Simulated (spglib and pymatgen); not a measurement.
Space group P2₁/m (No. 11); a = 7.067 Å, b = 16.353 Å, c = 10.797 Å, α = γ = 90.00°, β = 102.22°

```json
[
 {"atom": "Te", "site": "2a", "symmetry": "-1", "x": "0.0000", "y": "0.0000", "z": "0.0000"},
 {"atom": "Te", "site": "2e", "symmetry": "m", "x": "0.0102", "y": "0.2500", "z": "0.0062"},
 {"atom": "Te", "site": "4f", "symmetry": "1", "x": "0.5071", "y": "0.1256", "z": "0.0058"},
 {"atom": "Te", "site": "4f", "symmetry": "1", "x": "0.7740", "y": "0.0014", "z": "0.3285"},
 {"atom": "Te", "site": "2e", "symmetry": "m", "x": "0.7860", "y": "0.2500", "z": "0.3306"},
 {"atom": "Te", "site": "2e", "symmetry": "m", "x": "0.2367", "y": "0.2500", "z": "0.6662"},
 {"atom": "Te", "site": "4f", "symmetry": "1", "x": "0.2818", "y": "0.1249", "z": "0.3296"},
 {"atom": "Te", "site": "4f", "symmetry": "1", "x": "0.2621", "y": "0.6232", "z": "0.3358"},
 {"atom": "As", "site": "2e", "symmetry": "m", "x": "0.3801", "y": "0.7500", "z": "0.2027"},
 {"atom": "As", "site": "2e", "symmetry": "m", "x": "0.3971", "y": "0.2500", "z": "0.1778"},
 {"atom": "As", "site": "4f", "symmetry": "1", "x": "0.3970", "y": "0.0086", "z": "0.1703"},
 {"atom": "As", "site": "4f", "symmetry": "1", "x": "0.8969", "y": "0.1291", "z": "0.1725"},
 {"atom": "As", "site": "4f", "symmetry": "1", "x": "0.1108", "y": "0.1213", "z": "0.8167"}
]
```

Which lines does a powder of this crystal give with neutron radiation (λ = 1.5401 Å)?

Simulated powder pattern, neutron, λ = 1.5401 Å (kinematic, ideal powder, no thermal factors, coherent scattering alone; the 30 strongest lines at most, above 1 %, up to 2θ = 90°):

```json
[
 {"2θ (°)": "8.37", "d (Å)": "10.552", "I/Imax (%)": "25", "hkl": "(001)"},
 {"2θ (°)": "16.78", "d (Å)": "5.276", "I/Imax (%)": "14", "hkl": "(002)+(120)"},
 {"2θ (°)": "28.82", "d (Å)": "3.094", "I/Imax (%)": "49", "hkl": "(201)"},
 {"2θ (°)": "28.91", "d (Å)": "3.085", "I/Imax (%)": "100", "hkl": "(-1 4 2)"},
 {"2θ (°)": "33.86", "d (Å)": "2.644", "I/Imax (%)": "14", "hkl": "(202)"},
 {"2θ (°)": "34.00", "d (Å)": "2.633", "I/Imax (%)": "24", "hkl": "(-1 4 3)"},
 {"2θ (°)": "38.03", "d (Å)": "2.363", "I/Imax (%)": "28", "hkl": "(143)"},
 {"2θ (°)": "38.26", "d (Å)": "2.350", "I/Imax (%)": "15", "hkl": "(-2 0 4)"},
 {"2θ (°)": "44.26", "d (Å)": "2.044", "I/Imax (%)": "28", "hkl": "(080)"},
 {"2θ (°)": "44.33", "d (Å)": "2.041", "I/Imax (%)": "55", "hkl": "(-3 4 1)"},
 {"2θ (°)": "45.07", "d (Å)": "2.009", "I/Imax (%)": "37", "hkl": "(144)"},
 {"2θ (°)": "45.32", "d (Å)": "1.999", "I/Imax (%)": "17", "hkl": "(-2 0 5)"},
 {"2θ (°)": "51.93", "d (Å)": "1.759", "I/Imax (%)": "19", "hkl": "(006)+(360)"},
 {"2θ (°)": "53.68", "d (Å)": "1.706", "I/Imax (%)": "31", "hkl": "(281)"},
 {"2θ (°)": "53.91", "d (Å)": "1.699", "I/Imax (%)": "16", "hkl": "(-4 0 3)"},
 {"2θ (°)": "56.87", "d (Å)": "1.617", "I/Imax (%)": "11", "hkl": "(282)"},
 {"2θ (°)": "59.91", "d (Å)": "1.542", "I/Imax (%)": "13", "hkl": "(-2 8 4)+(-1 0 7)"},
 {"2θ (°)": "64.93", "d (Å)": "1.434", "I/Imax (%)": "11", "hkl": "(403)"},
 {"2θ (°)": "65.21", "d (Å)": "1.429", "I/Imax (%)": "19", "hkl": "(-2 8 5)"},
 {"2θ (°)": "70.39", "d (Å)": "1.336", "I/Imax (%)": "24", "hkl": "(345)"},
 {"2θ (°)": "70.56", "d (Å)": "1.333", "I/Imax (%)": "23", "hkl": "(086)+(-1 12 1)"},
 {"2θ (°)": "70.85", "d (Å)": "1.329", "I/Imax (%)": "22", "hkl": "(-3 4 7)+(-5 2 4)"},
 {"2θ (°)": "72.08", "d (Å)": "1.309", "I/Imax (%)": "20", "hkl": "(-1 12 2)"},
 {"2θ (°)": "72.09", "d (Å)": "1.309", "I/Imax (%)": "19", "hkl": "(540)"},
 {"2θ (°)": "72.23", "d (Å)": "1.306", "I/Imax (%)": "20", "hkl": "(-4 8 3)"},
 {"2θ (°)": "73.88", "d (Å)": "1.281", "I/Imax (%)": "17", "hkl": "(-1 4 8)"},
 {"2θ (°)": "81.51", "d (Å)": "1.180", "I/Imax (%)": "21", "hkl": "(-3 12 1)"},
 {"2θ (°)": "81.96", "d (Å)": "1.174", "I/Imax (%)": "16", "hkl": "(483)"},
 {"2θ (°)": "82.03", "d (Å)": "1.173", "I/Imax (%)": "15", "hkl": "(1 12 4)"},
 {"2θ (°)": "82.49", "d (Å)": "1.168", "I/Imax (%)": "12", "hkl": "(-5 4 6)"}
]
```

The structure is the DFT-relaxed one (GGA, GGA+U or r2SCAN) of Materials Project entry mp-1195735. By spglib and pymatgen, symprec 0.01 Å.
